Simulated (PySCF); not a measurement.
Al2(mu-Cl)2(H)4 (Al2Cl2H4), SMILES [AlH2][Cl].[AlH2][Cl] (of the two monomers; the molecule is their bridged dimer), neutral, multiplicity 1. Atoms are numbered in the order given.

```xyz
8

Al     0.0000     0.0000     1.6427
Al     0.0000     0.0000    -1.6427
Cl     0.0000     1.6366     0.0000
H      1.4169     0.0000     2.3333
H     -1.4169     0.0000     2.3333
Cl     0.0000    -1.6366     0.0000
H      1.4169     0.0000    -2.3333
H     -1.4169     0.0000    -2.3333
```
Charge 0, spin multiplicity 1.

Geometry optimised at PBE0-D3(BJ)/def2-SVP. The isomer is the one that the SMILES or the coordinates give; other isomers of the formula were not compared.

These are C-PCM-ωB97X/def2-SVP (PySCF) values and carry that method's errors.

The values are the electrostatic part of the solvation free energy, E(continuum) − E(gas) at the gas-phase geometry, in a cavity of scaled van der Waals radii (PySCF's table); cavitation and dispersion terms are not included. A continuum can't describe solvent molecules that bind to the metal. In vacuum the orbital gap is 11.94 eV. The dipole moment in vacuum is 0.00 D.

| solvent | ε | ΔG(elec) (kcal/mol) | dipole (D) | gap (eV) |
|---|---|---|---|---|
| water | 78.36 | -4.3 | 0.00 | 12.19 |
| cyclohexanone | 15.62 | -4.0 | 0.00 | 12.18 |
| toluene | 2.37 | -2.4 | 0.00 | 12.08 |
